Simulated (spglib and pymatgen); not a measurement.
```cif
data_As2BaCd2
_chemical_formula_sum 'Ba1 Cd2 As2'
_space_group_name_H-M_alt 'P-3m1'
_space_group_IT_number 164
_space_group_name_Hall '-P 3 2"'
_cell_length_a 4.56045
_cell_length_b 4.56045
_cell_length_c 7.75629
_cell_angle_alpha 90.000
_cell_angle_beta 90.000
_cell_angle_gamma 120.000
loop_
_atom_site_label
_atom_site_type_symbol
_atom_site_symmetry_multiplicity
_atom_site_Wyckoff_symbol
_atom_site_fract_x
_atom_site_fract_y
_atom_site_fract_z
_atom_site_occupancy
Ba1 Ba 1 a 0.00000 0.00000 0.00000 1
Cd1 Cd 2 d 0.66667 0.33333 0.37100 1
As1 As 2 d 0.33333 0.66667 0.26484 1
```

Q: Compute the powder pattern for Mo Kα radiation (λ = 0.71073 Å).

A: Simulated powder pattern, Mo Kα, λ = 0.71073 Å (kinematic, ideal powder, no thermal factors, no anomalous dispersion; the 30 strongest lines at most, above 1 %, up to 2θ = 45°):

```csv
2θ (°),I/Imax (%),hkl
10.32,5.3,(1 0 -1 0)
11.59,100,(1 0 -1 1)+(0 1 -1 1)
14.76,87,(0 1 -1 2)+(1 0 -1 2)
15.80,20,(0003)
17.93,92,(1 1 -2 0)
18.91,40,(1 0 -1 3)+(0 1 -1 3)
21.40,20,(0 2 -2 1)+(2 0 -2 1)
23.30,25,(2 0 -2 2)+(0 2 -2 2)
23.56,9.9,(0 1 -1 4)+(1 0 -1 4)
23.99,37,(1 1 -2 3)
26.18,16,(0 2 -2 3)+(2 0 -2 3)
28.06,18,(2 1 -3 1)+(1 2 -3 1)
28.50,15,(0 1 -1 5)+(1 0 -1 5)
29.56,24,(1 2 -3 2)+(2 1 -3 2)
29.77,4.8,(2 0 -2 4)+(0 2 -2 4)
31.32,18,(3 0 -3 0)
31.91,17,(2 1 -3 3)+(1 2 -3 3)
32.17,5.0,(1 1 -2 5)
33.63,11,(1 0 -1 6)+(0 1 -1 6)
33.87,8.9,(2 0 -2 5)+(0 2 -2 5)
34.97,5.8,(1 2 -3 4)+(2 1 -3 4)
35.27,11,(3 0 -3 3)+(0 3 -3 3)
36.32,11,(2 2 -4 0)
38.25,6.7,(1 3 -4 1)+(3 1 -4 1)
38.36,7.1,(0 2 -2 6)+(2 0 -2 6)
38.58,11,(1 2 -3 5)+(2 1 -3 5)
39.40,9.5,(3 1 -4 2)+(1 3 -4 2)
39.83,7.3,(2 2 -4 3)
41.26,7.0,(1 3 -4 3)+(3 1 -4 3)
42.65,9.8,(2 1 -3 6)+(1 2 -3 6)
```

The structure is the DFT-relaxed one (GGA, GGA+U or r2SCAN) of Materials Project entry mp-8281. Analysis: spglib and pymatgen, 0.01 Å.
